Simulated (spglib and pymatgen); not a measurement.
Space group R3m, hexagonal axes (No. 160); a = 4.369 Å, b = 4.369 Å, c = 31.820 Å, α = 90.00°, β = 90.00°, γ = 120.00°

| atom | site | symmetry | x | y | z |
|---|---|---|---|---|---|
| Lu | 3a | 3m | 0.0000 | 0.0000 | 0.6024 |
| Bi | 3a | 3m | 0.0000 | 0.0000 | 0.3978 |
| Te | 3a | 3m | 0.0000 | 0.0000 | 0.9951 |
| Te | 3a | 3m | 0.0000 | 0.0000 | 0.7850 |
| Te | 3a | 3m | 0.0000 | 0.0000 | 0.2197 |

Problem. List all atoms of the conventional cell.

Solution. 15 atoms, in fractional coordinates:

| atom | x | y | z |
|---|---|---|---|
| Lu | 0.0000 | 0.0000 | 0.6024 |
| Lu | 0.3333 | 0.6667 | 0.2691 |
| Lu | 0.6667 | 0.3333 | 0.9357 |
| Bi | 0.0000 | 0.0000 | 0.3978 |
| Bi | 0.3333 | 0.6667 | 0.0645 |
| Bi | 0.6667 | 0.3333 | 0.7311 |
| Te | 0.0000 | 0.0000 | 0.9951 |
| Te | 0.3333 | 0.6667 | 0.6618 |
| Te | 0.6667 | 0.3333 | 0.3284 |
| Te | 0.0000 | 0.0000 | 0.7850 |
| Te | 0.3333 | 0.6667 | 0.4517 |
| Te | 0.6667 | 0.3333 | 0.1183 |
| Te | 0.0000 | 0.0000 | 0.2197 |
| Te | 0.3333 | 0.6667 | 0.8864 |
| Te | 0.6667 | 0.3333 | 0.5530 |

Coordinates from mp-1222293 of the Materials Project (computed, not measured). (spglib and pymatgen; tolerance 0.01 Å.)
